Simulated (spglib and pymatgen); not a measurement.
# Cs₂YTlF₆: a form to analyse

Consider the following.

```
CELL_PARAMETERS angstrom
      0.00000     4.81253     4.81253
      4.81253     0.00000     4.81253
      4.81253     4.81253     0.00000
ATOMIC_POSITIONS crystal
  Cs 0.75000 0.75000 0.75000
  Cs 0.25000 0.25000 0.25000
  Y  0.00000 0.00000 0.00000
  Tl 0.50000 0.50000 0.50000
  F  0.77525 0.22475 0.22475
  F  0.22475 0.77525 0.77525
  F  0.22475 0.77525 0.22475
  F  0.77525 0.22475 0.77525
  F  0.22475 0.22475 0.77525
  F  0.77525 0.77525 0.22475
```

Q: Find the space group, the conventional cell and the occupied Wyckoff positions.

A: Cubic, point group m-3m, Pearson symbol cF40; the primitive cell holds 10 atoms. Sites, in one of the equivalent choices of origin:

Space group Fm-3m (No. 225); a = 9.6251 Å, b = 9.6251 Å, c = 9.6251 Å, α = 90.00°, β = 90.00°, γ = 90.00°

```json
[
 {"atom": "Cs", "site": "8c", "symmetry": "-43m", "x": "0.2500", "y": "0.2500", "z": "0.2500"},
 {"atom": "Y", "site": "4a", "symmetry": "m-3m", "x": "0.0000", "y": "0.0000", "z": "0.0000"},
 {"atom": "Tl", "site": "4b", "symmetry": "m-3m", "x": "0.5000", "y": "0.5000", "z": "0.5000"},
 {"atom": "F", "site": "24e", "symmetry": "4m.m", "x": "0.0000", "y": "0.0000", "z": "0.2248"}
]
```

The structure is the DFT-relaxed one (GGA, GGA+U or r2SCAN) of Materials Project entry mp-1112482. By spglib and pymatgen, symprec 0.01 Å.
